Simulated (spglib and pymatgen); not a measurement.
Total pair distribution g(r) of the ideal crystal, all pairs weighted alike, broadened by a Gaussian of σ = 0.08 Å:

(r (Å), g(r)): (2.4, 0.00); (2.5, 0.08); (2.6, 1.26); (2.7, 4.24); (2.8, 3.00); (2.9, 0.45); (3.0, 0.01); (3.1, 0.00); (3.2, 0.01); (3.3, 0.28); (3.4, 1.87); (3.5, 2.67); (3.6, 1.35); (3.7, 1.27); (3.8, 0.64); (3.9, 1.46); (4.0, 4.06); (4.1, 2.45); (4.2, 0.31); (4.3, 0.01); (4.4, 0.01); (4.5, 0.30); (4.6, 1.33); (4.7, 1.43); (4.8, 1.33); (4.9, 1.25); (5.0, 0.30); (5.1, 0.05); (5.2, 0.45); (5.3, 1.29); (5.4, 1.33); (5.5, 0.98); (5.6, 0.59); (5.7, 0.49); (5.8, 0.13); (5.9, 0.02); (6.0, 0.18)

To which candidate does the pair distribution belong?
A) SmTmS2, R-3m, hexagonal axes (No. 166), a = b = 3.8838 Å, c = 19.5006 Å, α = β = 90.00°, γ = 120.00°
B) CsTmS2, R-3m, hexagonal axes (No. 166), a = b = 4.0208 Å, c = 24.1636 Å, α = β = 90.00°, γ = 120.00°
C) CsLaS2, R-3m, hexagonal axes (No. 166), a = b = 4.3320 Å, c = 24.3019 Å, α = β = 90.00°, γ = 120.00°

B, CsTmS2, R-3m, hexagonal axes (No. 166), a = b = 4.0208 Å, c = 24.1636 Å, α = β = 90.00°, γ = 120.00°

Other candidates: CsLaS2, DFT-relaxed, Materials Project mp-561586; SmTmS2, DFT-relaxed, Materials Project mp-1218978.

Structure: Materials Project mp-9089, relaxed with DFT. (spglib and pymatgen; tolerance 0.01 Å.)
